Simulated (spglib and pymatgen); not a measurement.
An unreduced description of a crystal follows.

```cif
data_Li2Nd2O12Ti4
_chemical_formula_sum 'Li2 Nd2 O12 Ti4'
_space_group_name_H-M_alt 'P 1'
_space_group_IT_number 1
_cell_length_a 7.80837
_cell_length_b 9.44370
_cell_length_c 10.97771
_cell_angle_alpha 149.841
_cell_angle_beta 44.660
_cell_angle_gamma 114.089
loop_
_space_group_symop_operation_xyz
  'x, y, z'
loop_
_atom_site_label
_atom_site_type_symbol
_atom_site_fract_x
_atom_site_fract_y
_atom_site_fract_z
_atom_site_occupancy
Li1 Li 0.11462 0.38562 0.87470 1
Li2 Li 0.66952 0.12772 0.61680 1
Nd1 Nd 0.71312 0.18252 0.17160 1
Nd2 Nd 0.19922 0.18162 0.17070 1
O1 O 0.78872 0.66912 0.85380 1
O2 O 0.63252 0.79062 0.27970 1
O3 O 0.72932 0.77352 0.46620 1
O4 O 0.63392 0.78352 0.77260 1
O5 O 0.77282 0.21352 0.92800 1
O6 O 0.14472 0.21032 0.99810 1
O7 O 0.74212 0.21032 0.40070 1
O8 O 0.13652 0.77352 0.05900 1
O9 O 0.28712 0.65792 0.64700 1
O10 O 0.22362 0.21352 0.47720 1
O11 O 0.31012 0.58592 0.07500 1
O12 O 0.17992 0.66912 0.46260 1
Ti1 Ti 0.93752 0.69952 0.95030 1
Ti2 Ti 0.96362 0.71852 0.43890 1
Ti3 Ti 0.42622 0.71852 0.97630 1
Ti4 Ti 0.46092 0.69952 0.42690 1
```

Question: What is the symmetry of this crystal? Give space group, standard cell and sites.

Answer: Monoclinic, point group m, Pearson symbol mP20; the primitive cell holds 20 atoms. Sites, in one of the equivalent choices of origin:

Space group Pm (No. 6); a = 5.4446 Å, b = 7.7162 Å, c = 5.5154 Å, α = 90.00°, β = 90.87°, γ = 90.00°

| atom | site | symmetry | x | y | z |
|---|---|---|---|---|---|
| Li | 1b | m | 0.8516 | 0.5000 | 0.8322 |
| Li | 1b | m | 0.2967 | 0.5000 | 0.1292 |
| Nd | 1a | m | 0.2670 | 0.0000 | 0.2128 |
| Nd | 1a | m | 0.7531 | 0.0000 | 0.7276 |
| Ti | 2c | 1 | 0.2670 | 0.2617 | 0.7307 |
| Ti | 2c | 1 | 0.7713 | 0.2687 | 0.2454 |
| O | 2c | 1 | 0.9680 | 0.2746 | 0.5437 |
| O | 2c | 1 | 0.4819 | 0.1956 | 0.4854 |
| O | 2c | 1 | 0.0333 | 0.2964 | 0.0384 |
| O | 2c | 1 | 0.5228 | 0.2013 | 0.9857 |
| O | 1a | m | 0.1791 | 0.0000 | 0.7770 |
| O | 1b | m | 0.3337 | 0.5000 | 0.7551 |
| O | 1a | m | 0.8323 | 0.0000 | 0.2494 |
| O | 1b | m | 0.6561 | 0.5000 | 0.2280 |

Structure: Materials Project mp-1105323, relaxed with DFT. Worked out with spglib and pymatgen to 0.01 Å.
